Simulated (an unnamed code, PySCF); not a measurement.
The pair A = PH3 (SMILES P) (first 4 atoms), B = CH3Cl (SMILES CCl); geometry from B3LYP-D3(BJ)/def2-TZVP.
(charge 0, multiplicity 1):
```xyz
9

P     -0.56684    -0.29836     0.01333
H     -0.58362    -0.45659    -1.39713
H     -1.60489     0.66496     0.01556
H      0.46468     0.67165    -0.00980
C     -0.53613    -0.74343     3.83315
Cl    -0.53320     0.99396     3.37559
H     -0.54067    -1.32820     2.91836
H      0.35819    -0.94167     4.41577
H     -1.42765    -0.93715     4.42159
```

Frozen-core correlation. CBS(a, b) extrapolates the correlation energy as X⁻³ and adds the Hartree–Fock energy of set b. MP2 and its Hartree–Fock in aug-cc-pV(T+d)Z are density fitted.

Codes used: unnamed code (Gaussian orbitals); PySCF for the dispersion terms. Each number belongs to the level named beside it.

The monomers are drawn apart, rigid, along the line of their centres of mass. Counterpoise-corrected interaction energies (kcal/mol):

| level | R = 5.056 Å | R = 6.497 Å |
|---|---|---|
| PBE/def2-TZVPPD | -0.4389 | -0.1199 |
| PBE-D3(BJ)/def2-TZVPPD | -0.7166 | -0.1842 |
| wB97M-V/def2-TZVPPD | -0.6024 | -0.1712 |
| MP2/CBS(aug-cc-pV(D+d)Z, aug-cc-pV(T+d)Z) + ΔCCSD(T)/aug-cc-pV(D+d)Z | -0.6023 | -0.1689 |

### Question
R is the distance of the centres of mass. Find the local exponent m of E ∝ R⁻ᵐ between the two points.

### Answer

m = ln(E₁/E₂)/ln(R₂/R₁): PBE/def2-TZVPPD 5.2; PBE-D3(BJ)/def2-TZVPPD 5.4; wB97M-V/def2-TZVPPD 5.0; MP2/CBS(aug-cc-pV(D+d)Z, aug-cc-pV(T+d)Z) + ΔCCSD(T)/aug-cc-pV(D+d)Z 5.1. For scale, two fixed dipoles give m = 3, dipole and quadrupole 4, quadrupoles 5, and dispersion or dipole-induced dipole 6 at long range; at these distances several terms mix, and what is left of overlap and damping shifts m, so it need not match one of them.

The unnamed code is a quantum-chemistry and plane-wave program.
